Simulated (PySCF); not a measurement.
Gas-phase reaction: 2 H3SiNH2 + NH = Si2H5 + 3 NH2

Energies from PySCF (xtb for GFN2), thermal terms from the rigid-rotor harmonic-oscillator model, ideal gas at 1 bar. † marks an energy on the PBE0/def2-TZVP geometry and frequencies; other levels use their own. 6-31G* has spherical d functions here. Open shells (unrestricted): NH (multiplicity 3), Si2H5 (multiplicity 2), NH2 (multiplicity 2); the rest are closed-shell singlets. GFN2 has no spin-polarisation term. B3LYP is the form with VWN-RPA correlation. H3SiNH2, Si2H5: computed as isolated molecules; such fragments, hydroxides, amides, oligomers or adducts are transient or little studied in the gas.

r2SCAN/def2-TZVP† gives ΔH°(298 K) = 473 kJ.

### Question
What do B3LYP/6-31G*, PBE0/def2-SVP†, GFN2-xTB give?

### Answer
B3LYP/6-31G*: 477 kJ; PBE0/def2-SVP†: 485 kJ; GFN2-xTB: 665 kJ. For scale, ΔH°(298 K) is 473 kJ at this level, 535 kJ at ωB97M-V/def2-TZVP†, and runs from 409 to 665 kJ over the 20 levels computed.
